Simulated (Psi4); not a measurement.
A dimer, F2Mg ··· H3N (SMILES [F][Mg][F] and N), singlet; the first 3 atoms form monomer A.

```
7

Mg     0.0000     0.0001     0.0002
F     -0.2133     1.3807    -1.0542
F      0.2133    -1.3808     1.0540
N     -0.1190     1.2941     1.7024
H     -0.9101     1.0776     2.2980
H     -0.2255     2.2544     1.3962
H      0.7135     1.2518     2.2791
```

**Question.** What interaction energy does SAPT0/jun-cc-pVDZ, frozen core (Psi4) give, and which attractive term is the largest?

**Answer.** Total -23.33 kcal/mol: electrostatics -47.72, exchange 36.13, induction -9.48, dispersion -2.26. The most attractive term is electrostatics.
